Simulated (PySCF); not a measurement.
Gas-phase reaction: 2 BHCl2 + N = BCl2NH2 + Cl2 + B

Energies from PySCF, thermal terms from the rigid-rotor harmonic-oscillator model, ideal gas at 1 bar. † marks an energy on the PBE0/def2-TZVP geometry and frequencies; other levels use their own. MP2 freezes the core. Open shells (unrestricted): N (multiplicity 4), B (multiplicity 2); the rest are closed-shell singlets. Spin-orbit splitting is ignored; it lowers the true energy and changes the entropy of B. B3LYP is the form with VWN-RPA correlation. BCl2NH2: computed as isolated molecules; such fragments, hydroxides, amides, oligomers or adducts are transient or little studied in the gas. MP2 isn't extrapolated to the basis-set limit.

| level | ΔH°(298 K), kJ |
|---|---|
| B3LYP/def2-TZVP† | ? |
| HF/def2-TZVP† | 388 |
| M06-2X/def2-TZVP† | 202 |
| MP2/def2-SVP† | 293 |
| MP2/def2-TZVPP† | 225 |
| PBE0/def2-QZVP† | ? |
| PBE0/def2-SVP† | ? |
| PBE0/def2-TZVP | 202 |
| ωB97M-V/def2-TZVP† | ? |

**Question.** What belongs in the gaps?

**Answer.** 
- B3LYP/def2-TZVP†, ΔH°(298 K), kJ: 190
- PBE0/def2-QZVP†, ΔH°(298 K), kJ: 194
- PBE0/def2-SVP†, ΔH°(298 K), kJ: 237
- ωB97M-V/def2-TZVP†, ΔH°(298 K), kJ: 194
